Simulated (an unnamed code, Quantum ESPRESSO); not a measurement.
# 2H-TaOSe, 1 layer in an electric field, part 3 of 6

Aim: how 2H-TaOSe, 1 layer screens a field along its normal, and what the field does to its bands.

Quantum ESPRESSO 7.5; plane-wave DFT, PBE, GBRV ultrasoft pseudopotentials; geometry and cross-check by the unnamed code with PAW datasets.

So far. Step 3 (Ground state: no field): The run needed 12 iterations to bring the estimated error under 1e-09 Ry; the largest force on any atom, held or free, is 0.04 eV/Å. Step 4 (Electrostatic potential): The vacuum is flat to 0.1 meV/Å, so its level is well defined. Inside the slab the curve depends on the local part of the pseudopotentials; only the vacuum level has a meaning of its own.

### 5. Band structure: no field

The density is frozen and the levels are solved along a path.

The input, f0.bands.in:

```
&control
  prefix = 'f0.bands'
  outdir = './out'
  pseudo_dir = './pseudo'
  calculation = 'bands'
  tefield = .true.
  dipfield = .true.
/
&system
  ibrav = 0
  nat = 3
  ntyp = 3
  ecutwfc = 40
  ecutrho = 200
  occupations = 'smearing'
  smearing = 'fd'
  degauss = 0.004
  edir = 3
  emaxpos = 0.97
  eopreg = 0.04
  eamp = 0.0
  nbnd = 18
/
&electrons
  conv_thr = 1e-07
  mixing_beta = 0.4
  electron_maxstep = 120
  mixing_mode = 'local-TF'
/
ATOMIC_SPECIES
  Se  78.9710  se_pbe_v1.uspp.F.UPF
  Ta  180.9479  ta_pbe_v1.uspp.F.UPF
  O   15.9990  o_pbe_v1.2.uspp.F.UPF
CELL_PARAMETERS angstrom
  3.21503995074146 0.00000000000000 -0.00000000000000
  -1.60751997537073 2.78430627152397 0.00000000000000
  -0.00000000000000 0.00000000000000 20.18228615200000
ATOMIC_POSITIONS crystal
  Se  0.333333333333 0.666666666667 0.430332156954
  Ta  -0.000000000000 -0.000000000000 0.519970306048
  O   0.333333333333 0.666666666667 0.570548967398
K_POINTS crystal_b
4
  0.0000000000 0.0000000000 0.0000000000 14
  0.5000000000 0.0000000000 0.0000000000 14
  0.3333333333 0.3333333333 0.0000000000 14
  0.0000000000 0.0000000000 0.0000000000 1
```

Command:

```
$ cp -r out/f0.save out/f0.bands.save
$ cp out/f0.xml out/f0.bands.xml
$ OMP_NUM_THREADS=1 mpirun -n 4 pw.x -nk 4 -in f0.bands.in > f0.bands.out
```

The log of the run:

```text
[banner, memory and clock lines left out]
Program PWSCF v.7.5 starts

          URL

     Presently no symmetry can be used with electric field

     Atomic positions and unit cell read from directory:
     ./out/f0.bands.save/

     G-vector sticks info

     bravais-lattice index     =            0
     lattice parameter (alat)  =       6.0755  a.u.
     unit-cell volume          =    1219.1870 (a.u.)^3
     number of atoms/cell      =            3
     number of atomic types    =            3
     number of electrons       =        25.00
     number of Kohn-Sham states=           18
     kinetic-energy cutoff     =      40.0000  Ry
     charge density cutoff     =     200.0000  Ry
     Exchange-correlation= SLA  PW   PBE  PBE
                           (   1   4   3   4   0   0   0)

     celldm(1)=   6.075545  celldm(2)=   0.000000  celldm(3)=   0.000000
     celldm(4)=   0.000000  celldm(5)=   0.000000  celldm(6)=   0.000000

     crystal axes: (cart. coord. in units of alat)
               a(1) = (   1.000000   0.000000  -0.000000 )
               a(2) = (  -0.500000   0.866025   0.000000 )
               a(3) = (  -0.000000   0.000000   6.277460 )

     reciprocal axes: (cart. coord. in units 2 pi/alat)
               b(1) = (  1.000000  0.577350  0.000000 )
               b(2) = ( -0.000000  1.154701 -0.000000 )
               b(3) = (  0.000000  0.000000  0.159300 )

     PseudoPot. # 1 for Se read from file:
     ./pseudo/se_pbe_v1.uspp.F.UPF
     Pseudo is Ultrasoft + core correction, Zval =  6.0
     Generated by new atomic code, or converted to UPF format
     Using radial grid of  877 points,  6 beta functions with:
                l(1) =   0
                l(2) =   0
                l(3) =   1
                l(4) =   1
                l(5) =   2
                l(6) =   2
     Q(r) pseudized with  8 coefficients,  rinner =    1.300   1.300   1.300
                                                       1.300   1.300

     PseudoPot. # 2 for Ta read from file:
     ./pseudo/ta_pbe_v1.uspp.F.UPF
     Pseudo is Ultrasoft + core correction, Zval = 13.0
     Generated by new atomic code, or converted to UPF format
     Using radial grid of  921 points,  7 beta functions with:
                l(1) =   0
                l(2) =   0
                l(3) =   1
                l(4) =   1
                l(5) =   2
                l(6) =   2
                l(7) =   3
     Q(r) pseudized with  6 coefficients,  rinner =    1.300   1.300   1.300
                                                       1.300   1.300   1.300
                                                       1.300

     PseudoPot. # 3 for O  read from file:
     ./pseudo/o_pbe_v1.2.uspp.F.UPF
     Pseudo is Ultrasoft + core correction, Zval =  6.0
     Generated by new atomic code, or converted to UPF format
     Using radial grid of  737 points,  5 beta functions with:
                l(1) =   0
                l(2) =   0
                l(3) =   1
                l(4) =   1
                l(5) =   2
     Q(r) pseudized with  8 coefficients,  rinner =    0.900   0.900   0.900
                                                       0.900   0.900

     atomic species   valence    mass     pseudopotential
     Se                6.00    78.97100     Se( 1.00)
     Ta               13.00   180.94790     Ta( 1.00)
     O                 6.00    15.99900     O ( 1.00)

     No symmetry found

   Cartesian axes

     site n.     atom                  positions (alat units)
         1        Se     tau(   1) = (  -0.0000000   0.5773503   2.7013931  )
         2        Ta     tau(   2) = (   0.0000000   0.0000000   3.2640930  )
         3        O      tau(   3) = (  -0.0000000   0.5773503   3.5815986  )

     number of k points=    43  Fermi-Dirac smearing, width (Ry)=  0.0040
                       cart. coord. in units 2pi/alat
        k(    1) = (   0.0000000   0.0000000   0.0000000), wk =   0.0465116
        k(    2) = (   0.0357143   0.0206197   0.0000000), wk =   0.0465116
        k(    3) = (   0.0714286   0.0412393   0.0000000), wk =   0.0465116
        k(    4) = (   0.1071429   0.0618590   0.0000000), wk =   0.0465116
        k(    5) = (   0.1428571   0.0824786   0.0000000), wk =   0.0465116
        k(    6) = (   0.1785714   0.1030983   0.0000000), wk =   0.0465116
        k(    7) = (   0.2142857   0.1237179   0.0000000), wk =   0.0465116
        k(    8) = (   0.2500000   0.1443376   0.0000000), wk =   0.0465116
        k(    9) = (   0.2857143   0.1649572   0.0000000), wk =   0.0465116
        k(   10) = (   0.3214286   0.1855769   0.0000000), wk =   0.0465116
        k(   11) = (   0.3571429   0.2061965   0.0000000), wk =   0.0465116
        k(   12) = (   0.3928571   0.2268162   0.0000000), wk =   0.0465116
        k(   13) = (   0.4285714   0.2474358   0.0000000), wk =   0.0465116
        k(   14) = (   0.4642857   0.2680555   0.0000000), wk =   0.0465116
        k(   15) = (   0.5000000   0.2886751   0.0000000), wk =   0.0465116
        k(   16) = (   0.4880952   0.3092948   0.0000000), wk =   0.0465116
        k(   17) = (   0.4761905   0.3299144   0.0000000), wk =   0.0465116
        k(   18) = (   0.4642857   0.3505341   0.0000000), wk =   0.0465116
        k(   19) = (   0.4523810   0.3711537   0.0000000), wk =   0.0465116
        k(   20) = (   0.4404762   0.3917734   0.0000000), wk =   0.0465116
        k(   21) = (   0.4285714   0.4123930   0.0000000), wk =   0.0465116
        k(   22) = (   0.4166667   0.4330127   0.0000000), wk =   0.0465116
        k(   23) = (   0.4047619   0.4536324   0.0000000), wk =   0.0465116
        k(   24) = (   0.3928571   0.4742520   0.0000000), wk =   0.0465116
        k(   25) = (   0.3809524   0.4948717   0.0000000), wk =   0.0465116
        k(   26) = (   0.3690476   0.5154913   0.0000000), wk =   0.0465116
        k(   27) = (   0.3571429   0.5361110   0.0000000), wk =   0.0465116
        k(   28) = (   0.3452381   0.5567306   0.0000000), wk =   0.0465116
        k(   29) = (   0.3333333   0.5773503   0.0000000), wk =   0.0465116
        k(   30) = (   0.3095238   0.5361110   0.0000000), wk =   0.0465116
        k(   31) = (   0.2857143   0.4948717   0.0000000), wk =   0.0465116
        k(   32) = (   0.2619048   0.4536324   0.0000000), wk =   0.0465116
        k(   33) = (   0.2380952   0.4123930   0.0000000), wk =   0.0465116
        k(   34) = (   0.2142857   0.3711537   0.0000000), wk =   0.0465116
        k(   35) = (   0.1904762   0.3299144   0.0000000), wk =   0.0465116
        k(   36) = (   0.1666667   0.2886751   0.0000000), wk =   0.0465116
        k(   37) = (   0.1428571   0.2474358   0.0000000), wk =   0.0465116
[...]
4.1564   4.5949

          k = 0.3214 0.1856 0.0000 (  5208 PWs)   bands (ev):

   -69.3834 -36.0216 -35.8952 -35.7480 -19.7380 -13.8761  -7.0995  -5.9342
    -5.7736  -4.9116  -3.0114  -2.0207  -0.9969   1.8311   2.5710   3.2764
     4.2915   5.0033

          k = 0.3571 0.2062 0.0000 (  5200 PWs)   bands (ev):

   -69.3811 -36.0641 -35.8873 -35.7575 -19.7028 -13.6948  -7.1785  -5.8581
    -5.7571  -5.2428  -2.9661  -2.0387  -1.0754   1.8784   2.6479   3.2641
     4.3851   5.4686

          k = 0.3929 0.2268 0.0000 (  5218 PWs)   bands (ev):

   -69.3793 -36.0999 -35.8805 -35.7656 -19.6751 -13.5300  -7.2512  -5.9027
    -5.7484  -5.4174  -2.9235  -2.0471  -1.0990   1.9396   2.7419   3.1969
     4.4382   5.9624

          k = 0.4286 0.2474 0.0000 (  5226 PWs)   bands (ev):

   -69.3779 -36.1267 -35.8752 -35.7717 -19.6553 -13.3965  -7.3142  -6.0384
    -5.7448  -5.4503  -2.8864  -2.0501  -1.0868   2.0068   2.8353   3.0956
     4.4587   5.8803

          k = 0.4643 0.2681 0.0000 (  5232 PWs)   bands (ev):

   -69.3770 -36.1434 -35.8718 -35.7754 -19.6434 -13.3090  -7.3596  -6.1478
    -5.7437  -5.4464  -2.8604  -2.0506  -1.0642   2.0657   2.9056   2.9980
     4.4605   5.7365

          k = 0.5000 0.2887 0.0000 (  5212 PWs)   bands (ev):

   -69.3767 -36.1489 -35.8706 -35.7766 -19.6394 -13.2784  -7.3764  -6.1866
    -5.7436  -5.4433  -2.8509  -2.0506  -1.0535   2.0910   2.9321   2.9561
     4.4589   5.6878

          k = 0.4881 0.3093 0.0000 (  5226 PWs)   bands (ev):

   -69.3767 -36.1482 -35.8706 -35.7783 -19.6387 -13.2754  -7.3674  -6.2003
    -5.7328  -5.4402  -2.8508  -2.1036  -1.0281   2.0855   2.8709   3.0244
     4.4313   5.7355

          k = 0.4762 0.3299 0.0000 (  5228 PWs)   bands (ev):

   -69.3766 -36.1458 -35.8702 -35.7833 -19.6366 -13.2667  -7.3407  -6.2374
    -5.7047  -5.4307  -2.8503  -2.2461  -0.9674   2.0681   2.8136   3.1044
     4.3636   5.8586

          k = 0.4643 0.3505 0.0000 (  5220 PWs)   bands (ev):

   -69.3764 -36.1419 -35.8696 -35.7912 -19.6333 -13.2525  -7.2966  -6.2898
    -5.6681  -5.4135  -2.8496  -2.4481  -0.8979   2.0365   2.7772   3.1818
     4.2837   6.0154

          k = 0.4524 0.3712 0.0000 (  5210 PWs)   bands (ev):

   -69.3762 -36.1365 -35.8688 -35.8021 -19.6288 -13.2332  -7.2361  -6.3506
    -5.6312  -5.3873  -2.8487  -2.6870  -0.8374   1.9899   2.7644   3.2555
     4.2112   6.1669

          k = 0.4405 0.3918 0.0000 (  5212 PWs)   bands (ev):

   -69.3759 -36.1297 -35.8678 -35.8157 -19.6234 -13.2094  -7.1602  -6.4147
    -5.5995  -5.3510  -2.9482  -2.8474  -0.7939   1.9309   2.7719   3.3276
     4.1557   6.2868

          k = 0.4286 0.4124 0.0000 (  5228 PWs)   bands (ev):

   -69.3756 -36.1216 -35.8669 -35.8315 -19.6174 -13.1821  -7.0710  -6.4782
    -5.5754  -5.3057  -3.2200  -2.8468  -0.7691   1.8644   2.7918   3.4031
     4.1191   6.3638

          k = 0.4167 0.4330 0.0000 (  5218 PWs)   bands (ev):

   -69.3753 -36.1122 -35.8658 -35.8488 -19.6111 -13.1522  -6.9718  -6.5371
    -5.5583  -5.2549  -3.4938  -2.8466  -0.7611   1.7950   2.8159   3.4879
     4.0994   6.3979

          k = 0.4048 0.4536 0.0000 (  5230 PWs)   bands (ev):

   -69.3750 -36.1020 -35.8699 -35.8623 -19.6047 -13.1209  -6.8700  -6.5843
    -5.5465  -5.2042  -3.7610  -2.8473  -0.7658   1.7264   2.8379   3.5850
     4.0922   6.3937

          k = 0.3929 0.4743 0.0000 (  5242 PWs)   bands (ev):

   -69.3747 -36.0910 -35.8879 -35.8624 -19.5987 -13.0897  -6.7895  -6.5974
    -5.5378  -5.1603  -4.0113  -2.8492  -0.7783   1.6613   2.8556   3.6927
     4.0930   6.3583

          k = 0.3810 0.4949 0.0000 (  5246 PWs)   bands (ev):

   -69.3744 -36.0796 -35.9067 -35.8615 -19.5931 -13.0600  -6.7717  -6.5383
    -5.5299  -5.1333  -4.2317  -2.8524  -0.7935   1.6019   2.8697   3.8046
     4.0980   6.3007

          k = 0.3690 0.5155 0.0000 (  5254 PWs)   bands (ev):

   -69.3741 -36.0686 -35.9243 -35.8606 -19.5885 -13.0338  -6.7909  -6.4387
    -5.5197  -5.1364  -4.4046  -2.8566  -0.8073   1.5505   2.8814   3.9106
     4.1041   6.2325

          k = 0.3571 0.5361 0.0000 (  5246 PWs)   bands (ev):

   -69.3739 -36.0587 -35.9392 -35.8598 -19.5849 -13.0127  -6.8130  -6.3427
    -5.5028  -5.1787  -4.5147  -2.8610  -0.8171   1.5097   2.8915   3.9988
     4.1093   6.1679

          k = 0.3452 0.5567 0.0000 (  5238 PWs)   bands (ev):

   -69.3738 -36.0517 -35.9495 -35.8592 -19.5826 -12.9987  -6.8283  -6.2742
    -5.4758  -5.2452  -4.5655  -2.8644  -0.8222   1.4828   2.8990   4.0568
     4.1131   6.1213

          k = 0.3333 0.5774 0.0000 (  5232 PWs)   bands (ev):

   -69.3738 -36.0491 -35.9531 -35.8590 -19.5818 -12.9937  -6.8337  -6.2498
    -5.4554  -5.2846  -4.5780  -2.8658  -0.8234   1.4731   2.9022   4.0760
     4.1153   6.1041

          k = 0.3095 0.5361 0.0000 (  5252 PWs)   bands (ev):

   -69.3740 -36.0566 -35.9407 -35.8599 -19.5853 -13.0168  -6.8117  -6.3257
    -5.5265  -5.1434  -4.5419  -2.8600  -0.8234   1.5154   2.8834   4.0041
     4.1116   6.1716

          k = 0.2857 0.4949 0.0000 (  5262 PWs)   bands (ev):

   -69.3747 -36.0670 -35.9135 -35.8626 -19.5961 -13.0913  -6.7610  -6.4435
    -5.6194  -4.9568  -4.4038  -2.8465  -0.8330   1.6363   2.8180   3.8225
     4.1252   6.3395

          k = 0.2619 0.4536 0.0000 (  5242 PWs)   bands (ev):

   -69.3759 -36.0692 -35.8819 -35.8668 -19.6148 -13.2186  -6.7579  -6.4375
    -5.7224  -4.8550  -4.1273  -2.8355  -0.8529   1.7906   2.7211   3.6027
     4.1648   6.5453

          k = 0.2381 0.4124 0.0000 (  5220 PWs)   bands (ev):

   -69.3776 -36.0593 -35.8745 -35.8482 -19.6418 -13.3917  -6.8050  -6.2980
    -5.8366  -4.7804  -3.7859  -2.8313  -0.8692   1.8968   2.6406   3.4008
     4.2142   6.4938

          k = 0.2143 0.3712 0.0000 (  5230 PWs)   bands (ev):

   -69.3799 -36.0368 -35.8828 -35.8170 -19.6772 -13.5968  -6.8299  -6.1745
    -5.9137  -4.6662  -3.4606  -2.8135  -0.8641   1.9072   2.5931   3.2589
     4.2445   5.8496

          k = 0.1905 0.3299 0.0000 (  5200 PWs)   bands (ev):

   -69.3826 -36.0026 -35.8919 -35.7876 -19.7208 -13.8180  -6.8183  -6.2256
    -5.8616  -4.4633  -3.2484  -2.7091  -0.8209   1.8656   2.5489   3.1762
     4.2277   5.2310

          k = 0.1667 0.2887 0.0000 (  5180 PWs)   bands (ev):

   -69.3855 -35.9611 -35.8996 -35.7612 -19.7718 -14.0398  -6.7746  -6.3568
    -5.8116  -4.1495  -3.1959  -2.4833  -0.7222   1.8314   2.5176   3.0989
     4.1345   4.6898

          k = 0.1429 0.2474 0.0000 (  5174 PWs)   bands (ev):

   -69.3886 -35.9327 -35.8880 -35.7380 -19.8285 -14.2494  -6.7124  -6.4921
    -5.8231  -3.7613  -3.2007  -2.2338  -0.5528   1.8350   2.5251   2.9833
     3.9141   4.2885

          k = 0.1190 0.2062 0.0000 (  5180 PWs)   bands (ev):

   -69.3916 -35.9360 -35.8417 -35.7184 -19.8881 -14.4371  -6.7160  -6.5402
    -5.8758  -3.4772  -3.0773  -2.0140  -0.3146   1.8911   2.5715   2.8194
     3.5908   4.0286

          k = 0.0952 0.1650 0.0000 (  5180 PWs)   bands (ev):

   -69.3944 -35.9452 -35.7901 -35.7023 -19.9466 -14.5963  -6.8367  -6.4485
    -5.9442  -3.4810  -2.6713  -1.8270  -0.0409   2.0102   2.5797   2.6862
     3.3027   3.7936

          k = 0.0714 0.1237 0.0000 (  5184 PWs)   bands (ev):

   -69.3968 -35.9539 -35.7433 -35.6900 -19.9994 -14.7228  -6.9621  -6.3304
    -6.0103  -3.5624  -2.2225  -1.6687   0.2093   2.1952   2.4284   2.7391
     3.0899   3.5394

          k = 0.0476 0.0825 0.0000 (  5185 PWs)   bands (ev):

   -69.3986 -35.9607 -35.7062 -35.6813 -20.0415 -14.8142  -7.0639  -6.2193
    -6.0634  -3.6517  -1.8266  -1.5446   0.3741   2.3568   2.4288   2.7806
     2.9514   3.2671

          k = 0.0238 0.0412 0.0000 (  5175 PWs)   bands (ev):

   -69.3998 -35.9651 -35.6824 -35.6759 -20.0688 -14.8694  -7.1297  -6.1386
    -6.0973  -3.7201  -1.5435  -1.4652   0.4356   2.4050   2.6508   2.7661
     2.8967   3.0110

          k = 0.0000 0.0000 0.0000 (  5177 PWs)   bands (ev):

   -69.4002 -35.9667 -35.6741 -35.6741 -20.0782 -14.8878  -7.1525  -6.1088
    -6.1088  -3.7458  -1.4380  -1.4380   0.4431   2.4689   2.7579   2.7579
     2.8741   2.8741

     XML data file, pseudopotentials, collected wavefunctions

[key lines of the parts left out:]
Dipole field         -0.0003 Ry au,
```

Hardware: 4 MPI ranks of Arm Neoverse V2, shared host.

Band numbers count within the set of bands kept for display. The electronic bands at the labelled points (eV, zero at the Fermi level; # counts the bands kept):

```
  point     #3     #4     #5     #6     #7    #8    #9   #10
      Γ  -5.30  -2.93  -0.63  -0.63   1.26  3.28  3.57  3.57
halfway  -5.02  -3.25  -2.28  -1.13   0.16  2.62  3.32  3.91
      M  -4.93  -4.63  -2.04  -1.24  -0.24  2.90  3.74  3.77
halfway  -4.75  -4.44  -2.68  -2.03   0.05  2.61  3.63  4.30
      K  -4.64  -4.47  -3.77  -2.05  -0.01  2.29  3.71  4.89
halfway  -5.00  -3.34  -2.38  -1.67   0.09  2.64  3.33  3.91
      Γ  -5.30  -2.93  -0.63  -0.63   1.26  3.28  3.57  3.57
```

### 6. Ground state: field 0.1 V/Å

eamp is the field in Hartree atomic units (1 a.u. = 51.42 V/Å). With dipfield on, it is the field in the vacuum beside an isolated sheet. The run starts from the density of the one before.

The input, f1.in:

```
&control
  prefix = 'f1'
  outdir = './out'
  pseudo_dir = './pseudo'
  calculation = 'scf'
  tprnfor = .true.
  tefield = .true.
  dipfield = .true.
/
&system
  ibrav = 0
  nat = 3
  ntyp = 3
  ecutwfc = 40
  ecutrho = 200
  occupations = 'smearing'
  smearing = 'fd'
  degauss = 0.004
  edir = 3
  emaxpos = 0.97
  eopreg = 0.04
  eamp = 0.00194469
/
&electrons
  conv_thr = 1e-09
  mixing_beta = 0.4
  electron_maxstep = 120
  mixing_mode = 'plain'
  startingpot = 'file'
/
ATOMIC_SPECIES
  Se  78.9710  se_pbe_v1.uspp.F.UPF
  Ta  180.9479  ta_pbe_v1.uspp.F.UPF
  O   15.9990  o_pbe_v1.2.uspp.F.UPF
CELL_PARAMETERS angstrom
  3.21503995074146 0.00000000000000 -0.00000000000000
  -1.60751997537073 2.78430627152397 0.00000000000000
  -0.00000000000000 0.00000000000000 20.18228615200000
ATOMIC_POSITIONS crystal
  Se  0.333333333333 0.666666666667 0.430332156954
  Ta  -0.000000000000 -0.000000000000 0.519970306048
  O   0.333333333333 0.666666666667 0.570548967398
K_POINTS automatic
  12 12 1 0 0 0
```

Command:

```
$ cp -r out/f0.save out/f1.save
$ OMP_NUM_THREADS=1 mpirun -n 4 pw.x -nk 4 -in f1.in > f1.out
```

The log of the run:

```text
[banner, memory and clock lines left out]
Program PWSCF v.7.5 starts
[...]
number of electrons       =        25.00
     number of Kohn-Sham states=           17
     kinetic-energy cutoff     =      40.0000  Ry
     charge density cutoff     =     200.0000  Ry
[...]
number of k points=    74  Fermi-Dirac smearing, width (Ry)=  0.0040
[...]
Dense  grid:    58341 G-vectors     FFT dimensions: (  27,  27, 180)
[...]
The initial density is read from file :
[...]
negative rho (up, down):  9.771E-02 0.000E+00
[...]
Starting wfcs are   21 randomized atomic wfcs
[...]
negative rho (up, down):  9.771E-02 0.000E+00
[...]
estimated scf accuracy    <       0.00640926 Ry
[...]
negative rho (up, down):  9.771E-02 0.000E+00
[...]
estimated scf accuracy    <       0.07003098 Ry
[...]
negative rho (up, down):  9.771E-02 0.000E+00
[...]
estimated scf accuracy    <       0.00001559 Ry
[...]
negative rho (up, down):  9.771E-02 0.000E+00
[...]
estimated scf accuracy    <       0.00001156 Ry
[...]
negative rho (up, down):  9.771E-02 0.000E+00
[...]
estimated scf accuracy    <       0.00000185 Ry
[...]
negative rho (up, down):  9.771E-02 0.000E+00
[...]
estimated scf accuracy    <       0.00000003 Ry
[...]
negative rho (up, down):  9.771E-02 0.000E+00
[...]
estimated scf accuracy    <       0.00000003 Ry
[...]
negative rho (up, down):  9.771E-02 0.000E+00
[...]
Computed dipole along edir(3) :
        Dipole                0.0092 Ry au,          0.0233 Debye
        Dipole field          0.0001 Ry au,
        E field amplitude [Ha a.u.]:  1.9447E-03
        Potential amp.        0.1355 Ry
        Total length         36.6134 bohr
[...]
the Fermi energy is    -0.8158 ev
!    total energy              =    -217.95695496 Ry
     estimated scf accuracy    <          6.1E-10 Ry
     smearing contrib. (-TS)   =      -0.00304294 Ry
     internal energy E=F+TS    =    -217.95391202 Ry
[...]
one-electron contribution =   -1057.06193813 Ry
     hartree contribution      =     528.91342246 Ry
     xc contribution           =     -79.25711518 Ry
     ewald contribution        =     389.45175366 Ry
     electric field correction =      -0.00003482 Ry
     convergence has been achieved in   8 iterations
     negative rho (up, down):  9.771E-02 0.000E+00
[...]
Total force =     0.001076     Total SCF correction =     0.000122
[...]
```

Numbers from this step:

* free energy: -2965.4554 eV
* energy at zero smearing: -2965.4347 eV
* Fermi energy: -0.8158 eV
* dipole along the normal: 0.004851 e·Å

The dipole goes from -0.0174 to 0.0049 e Å, 0.2221 e Å per V/Å.

### 7. Potential by pp.x

The input, f1.pot.in:

```
&inputpp
  prefix = 'f1'
  outdir = './out'
  filplot = 'f1.pot.dat'
  plot_num = 11
/
```

Command:

```
$ OMP_NUM_THREADS=1 mpirun -n 4 pp.x -in f1.pot.in > f1.pot.out
```

Numbers from this step:

| Item | Value |
| --- | --- |
| slope of the potential above | 0.1000 eV/Å |
| upper vacuum line continued to the top atoms, over the Fermi level | 5.422 eV |
| slope of the potential below | 0.09997 eV/Å |
| lower vacuum line continued to the bottom atoms, over the Fermi level | 5.237 eV |

The slope in the vacuum is 0.100 eV/Å for an applied 0.10 V/Å, as it should be.

(Continued in part 4 of 6.)

[Logs are printed without paths, hosts, clocks, repeated set-up lines and the standing remarks that a program may print on its own settings, such as how far it seeks lower states.]

[Hosts, paths, dates, database ids (printed as entryN), source tags and the programs' standing remarks are cut or masked in the printed files.]

[Maps of the electrostatic potential energy from the unnamed code leave out the sawtooth potential of an applied field or a dipole correction, so their vacuum need not be flat; planar profiles and work functions include it.]
